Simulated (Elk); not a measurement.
Elk 10.2.4 runs on several systems. Level: DFT, PBE, all-electron FP-LAPW, Elk's shipped species files. Common settings: task = ground state, xctype = 20, maxscl = 100, mixtype = 3 (default), mixsdb = 5 (default), broydpm = [0.4, 0.15] (default), rgkmax = 7 (default), empty states an atom (nempty) = 4 (default), epspot (Hartree) = 1e-06 (default), epsengy (Hartree) = 0.0001 (default).

One run each, counts alone.

| no. | system | kind | swidth | ngridk | cell edges (Å) | k-points after symmetry | largest matrix size | valence states | layout | self-consistent loops |
|---|---|---|---|---|---|---|---|---|---|---|
| 1 | a generated cell (prototype structure at a guessed volume, not a measured phase) of Ta (space group P-1), 2 atoms | metal, bulk | 0.004 Hartree | 10×10×6 | 3.0×3.0×4.8 | 304 | 133 | 35 | 4 threads, 1 BLAS thread | 17 |
| 2 | a generated cell (prototype structure at a guessed volume, not a measured phase) of GeW (space group I4_1md), 4 atoms | compound, bulk | 0.001 Hartree | 8×8×8 | 6.4×6.4×6.4 | 100 | 294 | 58 | 4 threads, 1 BLAS thread | 17 |
| 3 | a generated cell (prototype structure at a guessed volume, not a measured phase) of Ta3Ti (space group I4/mmm), 4 atoms | metal, bulk | 0.004 Hartree | 8×8×8 | 5.3×5.3×5.3 | 59 | 265 | 63 | 4 threads, 1 BLAS thread | 20 |
| 4 | a generated cell (prototype structure at a guessed volume, not a measured phase) of GaSb (space group C2/c), 4 atoms | compound, bulk | 0.001 Hartree | 6×6×4 | 4.3×4.3×7.5 | 47 | 388 | 44 | 4 threads, 1 BLAS thread | 16 |
| 5 | a generated cell (prototype structure at a guessed volume, not a measured phase) of YHf (space group P4/mmm), 2 atoms | metal, bulk | 0.004 Hartree | 8×8×6 | 3.4×3.4×4.5 | 60 | 151 | 27 | 4 threads, 1 BLAS thread | 16 |
| 6 | a generated cell (prototype structure at a guessed volume, not a measured phase) of ReTe2 (space group Fm-3m), 3 atoms | compound, bulk | 0.001 Hartree | 6×6×6 | 4.8×4.8×4.8 | 16 | 232 | 43 | 4 threads, 1 BLAS thread | 17 |
| 7 | a generated cell (prototype structure at a guessed volume, not a measured phase) of Sc3Nb (space group Fm-3m), 4 atoms | metal, bulk | 0.004 Hartree | 6×6×6 | 5.4×5.4×5.4 | 16 | 359 | 39 | 4 threads, 1 BLAS thread | 20 |
| 8 | a generated cell (prototype structure at a guessed volume, not a measured phase) of NbPd (space group R-3m), 2 atoms | metal, bulk | 0.004 Hartree | 10×10×10 | 4.9×4.9×4.9 | 116 | 116 | 24 | 4 threads, 1 BLAS thread | 18 |
| 9 | a generated cell (prototype structure at a guessed volume, not a measured phase) of TaRe (space group R-3m), 2 atoms | metal, bulk | 0.004 Hartree | 10×10×10 | 4.9×4.9×4.9 | 116 | 136 | 36 | 4 threads, 1 BLAS thread | 18 |
| 10 | a generated cell (prototype structure at a guessed volume, not a measured phase) of ScNb (space group Pm-3m), 2 atoms | metal, bulk | 0.004 Hartree | 6×6×6 | 3.6×3.6×3.6 | 20 | 167 | 20 | 4 threads, 1 BLAS thread | 17 |

Changes, each made alone in every run:
A. mixtype: 3 (default) → 0; beta0: not set → 0.3

Question: Where does each change help in self-consistent loops, and where does it hurt (bar: 25 % and three or more)?

Answer: 
- A helps for no system and costs for 1, 2, 4, 5, 10; not converged: 3, 6, 7, 8, 9. Ratios by kind (metal, bulk: 2.1 to 4.6).

```
no.  before      A (ratio)
---  ------  -------------
1        17       35 (2.1)
2        17       37 (2.2)
3        20  not converged
4        16       36 (2.2)
5        16       35 (2.2)
6        17  not converged
7        20  not converged
8        18  not converged
9        18  not converged
10       17       78 (4.6)
```

Pairs with a ratio agree in their result (bars such as 2.0 meV/atom in energy).
